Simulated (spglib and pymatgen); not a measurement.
```cif
data_AlGd3
_chemical_formula_sum 'Gd3 Al1'
_space_group_name_H-M_alt 'Pm-3m'
_space_group_IT_number 221
_space_group_name_Hall '-P 4 2 3'
_cell_length_a 4.80771
_cell_length_b 4.80771
_cell_length_c 4.80771
_cell_angle_alpha 90.000
_cell_angle_beta 90.000
_cell_angle_gamma 90.000
loop_
_atom_site_label
_atom_site_type_symbol
_atom_site_symmetry_multiplicity
_atom_site_Wyckoff_symbol
_atom_site_fract_x
_atom_site_fract_y
_atom_site_fract_z
_atom_site_occupancy
Gd1 Gd 3 c 0.00000 0.50000 0.50000 1
Al1 Al 1 a 0.00000 0.00000 0.00000 1
```

Question: How many optical modes are there at Γ, of which symmetry, and which show in IR and Raman spectra?

Answer: Point group m-3m, 4 atoms in the primitive cell, 12 modes. Γ = 3T1u + T2u. Acoustic: T1u. IR active: 2T1u. Raman active: none. Silent: T2u. (Labels as in phonopy's character tables, standard setting.)

The structure is the DFT-relaxed one (GGA, GGA+U or r2SCAN) of Materials Project entry mp-1184417. By spglib and pymatgen, symprec 0.01 Å.
